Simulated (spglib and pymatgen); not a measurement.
This cell was written in a non-standard basis with a shifted origin.

```
Pr2Sn3
1.0
    7.99771    -8.48110     0.00000
   -1.50743     8.48110     0.00000
   -1.34043    -3.67885    10.56645
Pr Sn
8 12
Cartesian
  2.06673  -0.93239   5.69521
  4.00600  -3.51408   8.69397
  3.61275  -4.58310   4.84144
 -1.25170   1.61516   6.17070
  0.68756  -0.96652   9.16946
  5.32541  -1.39906   2.72393
 -0.85845   2.68418  10.02323
  6.76703  -5.30211   1.57430
  5.43679  -8.60706   8.68446
  3.90656  -6.56390  10.35290
  3.49499   0.54074   0.70890
  5.31522  -1.77296   6.18021
  0.58189   0.59702   0.72264
 -1.15226   4.66498   4.51177
  0.59974   1.23920   3.58932
  2.07896  -2.14279   2.70913
  3.33583  -6.59873   7.46403
  0.92590  -3.78129   7.40064
  3.51284   1.18291   3.57558
  2.01577   3.92272   1.58909
```

Question: What is the symmetry of this crystal? Give space group, standard cell and sites.

Answer: Triclinic, point group -1, Pearson symbol aP20; the primitive cell holds 20 atoms. Sites, in one of the equivalent choices of origin:

Space group P-1 (No. 2); a = 6.490 Å, b = 8.614 Å, c = 11.269 Å, α = 107.49°, β = 96.83°, γ = 100.08°

```tsv
atom	site	symmetry	x	y	z
Pr	2i	1	0.3304	0.0348	0.7452
Pr	2i	1	0.9591	0.2537	0.0544
Pr	2i	1	0.5562	0.4307	0.3356
Pr	2i	1	0.1285	0.7506	0.3806
Sn	2i	1	0.0478	0.3515	0.3815
Sn	2i	1	0.3520	0.1648	0.4970
Sn	2i	1	0.4381	0.1654	0.0530
Sn	2i	1	0.3284	0.6003	0.1363
Sn	2i	1	0.2247	0.4069	0.8650
Sn	2i	1	0.1791	0.0421	0.2236
```

Coordinates from mp-1209336 of the Materials Project (computed, not measured). Analysis: spglib and pymatgen, 0.01 Å.
